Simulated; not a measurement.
Input file for the program: R-B3LYP/def2-TZVPP on C2H6BBr (SMILES CCBBr), a point of a torsion scan.

Input for the program:
```yaml
crystal:
  periodic: [false, false, false]
  atoms:
    - {symbol: C, position_ang: [-0.91448197, 0.76388181, -0.09444101]}
    - {symbol: C, position_ang: [-0.22143033, -0.61118221, -0.09669999]}
    - {symbol: B, position_ang: [1.28273867, -0.54209361, 0.37510849]}
    - {symbol: Br, position_ang: [2.49421800, 0.50789686, -0.57305558]}
    - {symbol: H, position_ang: [-0.94511880, 1.17309427, 0.91369287]}
    - {symbol: H, position_ang: [-1.93573936, 0.67398406, -0.45754183]}
    - {symbol: H, position_ang: [-0.38375844, 1.46653454, -0.73441504]}
    - {symbol: H, position_ang: [-0.26332618, -0.99237044, -1.12375718]}
    - {symbol: H, position_ang: [-0.81244616, -1.29788122, 0.51349841]}
    - {symbol: H, position_ang: [1.69132854, -1.13590705, 1.30005923]}
basis:
  gaussian:
    orbitals: def2-TZVPP
hamiltonian:
  xc: {name: B3LYP}
scf: {lower_state_search: off}
```

Output:

```
WARN dft: RAYON_NUM_THREADS=1 ignored (pool sized by the plan → 1); use --threads N
Functional definition: B3LYP
these checks for a lower state are left out or cut short: stability, starts, cluster_reference, orbital_swaps, neighbouring_geometries, increment
integrals: 0.14 GiB planned
1296 factors; their error is unknown
mean field: 1.31 GiB planned
mean field evaluation 1: about -72887.2508 eV, gradient 6.4e1 eV
mean field evaluation 2: about -72876.5952 eV, gradient 8.8e1 eV
mean field evaluation 4: about -72897.1567 eV, gradient 2.3e0 eV
mean field evaluation 8: about -72897.4953 eV, gradient 1.2e-1 eV
mean field evaluation 16: about -72897.4953 eV, gradient 7.5e-6 eV
mean field -72897.49527971 eV, -2678.9335398325 hartree, gradient 1.6e-6 eV, S^2 0.000000; 0 other end points of the search recorded, 0 dependent functions left out
reference -72897.49554960 eV, -2678.9335497508 hartree; 29, 29 occupied and 196, 196 virtual orbitals, 1296 factors
Total energy: -72897.49554960 eV, -2678.9335497508 hartree
Checks for a lower state left out: stability, starts, cluster_reference, orbital_swaps, neighbouring_geometries, increment
```

Self-consistency was reached.

Cost: roughly 3.0 core-seconds.
